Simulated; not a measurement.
Mean bond length (Å) of eight silicon and germanium compounds: PBE-D3(BJ) beside B3LYP-D3(BJ), computed with an electronic-structure code for isolated molecules in the bases named; differences from unrounded values. The eight are the first of their class met in an unordered collection, after screening for sound electronic states; none was chosen by its value. Each level has its own optimised geometry.

| molecule | basis | B3LYP-D3(BJ) | PBE-D3(BJ) | difference |
|---|---|---|---|---|
| 1-fluorosilolane (C4H9FSi), SMILES [SiH]1(CCCC1)F | def2-SVP | 1.358 | 1.365 | 0.007 |
| Si(H)(F)(OMe)(NH2) (CH6FNOSi), SMILES CO[SiH](N)F | def2-SVP | 1.321 | 1.331 | 0.010 |
| CH6GeOSi, SMILES C[O][Ge][SiH3] (connectivity only; charge and spin as stated), neutral, multiplicity 1 | def2-SVP | 1.506 | 1.515 | 0.010 |
| C₂H₆O₂Si₂, SMILES [SiH2]1OC=CO[SiH2]1 | def2-SVP | 1.496 | 1.506 | 0.010 |
| C3H9NSi2, SMILES C([SiH2][SiH3])CC#N | def2-SVP | 1.450 | 1.459 | 0.009 |
| C2H8OSi3, SMILES O[Si@H]1C=C[Si@@H]1[SiH3] | def2-SVP | 1.584 | 1.593 | 0.010 |
| CH11NOSi3, SMILES O[Si@@H]([SiH3])CN[SiH3] | def2-SVP | 1.487 | 1.497 | 0.010 |
| CH₆ClFOSi₂, SMILES Cl[Si@@](C)(O)[SiH2]F | def2-SVP | 1.533 | 1.542 | 0.009 |

PBE-D3(BJ) lies below B3LYP-D3(BJ) in 0 and above it in 8 of the eight; the mean signed difference is 0.009 and the largest 0.010 Å.
